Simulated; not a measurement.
Process, species as SMILES: [CH2]B(C)O → CC[B]O
Each molecule is optimised on its own at B3LYP-D3(BJ)/def2-TZVP, one conformer each, not searched for the lowest.

Property: isomerisation energy (electronic energy difference), in kJ/mol. Cores are frozen in the correlated levels unless marked. Open shells are spin-unrestricted. Spin-orbit coupling is left out. No relativistic terms. Basis-set limits of correlation are two-point, X^-3; Hartree-Fock from the larger set. The bracket is a focal-point correction in the basis named.

```tsv
level	program	isomerisation energy (kJ/mol)
B3LYP/def2-TZVPD	unnamed code	80.3
PBE0/6-31G*	unnamed code	75.2
r2SCANh-D4/def2-TZVPD	unnamed code + dftd4	80.4
B2GP-PLYP-D4/def2-TZVPD	unnamed code + dftd4	79.3
```

Problem. Predict the RI-MP2/CBS(cc-pVTZ,cc-pVQZ)+[CCSD(T)-MP2]/cc-pVTZ result.

Solution. 78.5 kJ/mol, so B2GP-PLYP-D4/def2-TZVPD differs from it by 0.8 kJ/mol.
